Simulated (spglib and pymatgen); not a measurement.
An unreduced description of a crystal follows.

```
CELL_PARAMETERS angstrom
      2.18856    -4.45863     6.55045
      2.18856     4.45863     6.55045
     -2.18856     4.45863     6.55045
ATOMIC_POSITIONS crystal
  Yb 0.18551 0.66956 0.64316
  Yb 0.77671 0.66956 0.23436
  Yb 0.48111 0.66956 0.93876
  Zn 0.78697 0.02657 0.60163
  Zn 0.79652 0.85415 0.43876
  Zn 0.63528 0.38126 0.80463
  Zn 0.17525 0.31255 0.27589
  Zn 0.98111 0.16956 0.93876
  Zn 0.46123 0.02657 0.27589
  Zn 0.50099 0.31255 0.60163
  Zn 0.05868 0.95786 0.80463
  Zn 0.32694 0.95786 0.07289
  Zn 0.16570 0.48497 0.43876
  Zn 0.90354 0.38126 0.07289
```

Question: Determine the space group and list the independent atoms.

Answer: Orthorhombic, point group mmm, Pearson symbol oI28; the primitive cell holds 14 atoms. Sites, in one of the equivalent choices of origin:

Space group Immm (No. 71); a = 4.3771 Å, b = 8.9173 Å, c = 13.1009 Å, α = β = γ = 90.00°

```json
[
 {"atom": "Yb", "site": "2a", "symmetry": "mmm", "x": "0.0000", "y": "0.0000", "z": "0.0000"},
 {"atom": "Yb", "site": "4i", "symmetry": "mm2", "x": "0.0000", "y": "0.0000", "z": "0.2956"},
 {"atom": "Zn", "site": "2d", "symmetry": "mmm", "x": "0.0000", "y": "0.5000", "z": "0.0000"},
 {"atom": "Zn", "site": "4h", "symmetry": "m2m", "x": "0.0000", "y": "0.1846", "z": "0.5000"},
 {"atom": "Zn", "site": "8l", "symmetry": "m..", "x": "0.0000", "y": "0.3570", "z": "0.3371"},
 {"atom": "Zn", "site": "8l", "symmetry": "m..", "x": "0.0000", "y": "0.2883", "z": "0.1341"}
]
```

Coordinates from mp-1104142 of the Materials Project (computed, not measured). Worked out with spglib and pymatgen to 0.01 Å.
